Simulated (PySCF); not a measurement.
Gas-phase reaction: BH₃ + 3 C + 6 H → B(CH₃)₃

Method: PySCF energies plus ideal-gas RRHO corrections (1 bar). † marks an energy on the PBE0/def2-TZVP geometry and frequencies; other levels use their own. 6-31G* has spherical d functions here. Open shells (unrestricted): C (multiplicity 3, electronic degeneracy 9), H (multiplicity 2); the rest are closed-shell singlets. Spin-orbit splitting is ignored; it lowers the true energy and changes the entropy of C. B3LYP is the form with VWN-RPA correlation. Methyl groups turn as free rotors in B(CH₃)₃. The harmonic model lacks anharmonicity and excited electronic states, which grow with temperature; levels with a mode under 35 cm⁻¹ are left out.

ΔH° and ΔS° at 298 K: B3LYP/6-31G* -3650 kJ, -1034 J/K; BLYP/def2-TZVP† -3606 kJ, -1033 J/K; M06-2X/def2-TZVP† -3661 kJ, -1033 J/K; PBE/def2-SVP -3777 kJ, -1033 J/K; PBE/def2-TZVP† -3733 kJ, -1033 J/K; r2SCAN/def2-TZVP† -3686 kJ, -1033 J/K.

Q: With the heat capacities included, give log10 K (1 bar) at 500, 800, 1000, 1400, 2000 K from B3LYP/6-31G*, BLYP/def2-TZVP†, M06-2X/def2-TZVP†, PBE/def2-SVP, PBE/def2-TZVP†, r2SCAN/def2-TZVP†.

A: 
| T (K) | B3LYP/6-31G* | BLYP/def2-TZVP† | M06-2X/def2-TZVP† | PBE/def2-SVP | PBE/def2-TZVP† | r2SCAN/def2-TZVP† |
|---|---|---|---|---|---|---|
| 500 | 326.6 | 322.1 | 327.8 | 340.0 | 335.3 | 330.4 |
| 800 | 182.3 | 179.5 | 183.1 | 190.8 | 187.8 | 184.7 |
| 1000 | 134.0 | 131.8 | 134.6 | 140.8 | 138.4 | 135.9 |
| 1400 | 78.6 | 77.0 | 79.1 | 83.6 | 81.7 | 80.0 |
| 2000 | 36.9 | 35.9 | 37.3 | 40.6 | 39.2 | 38.0 |
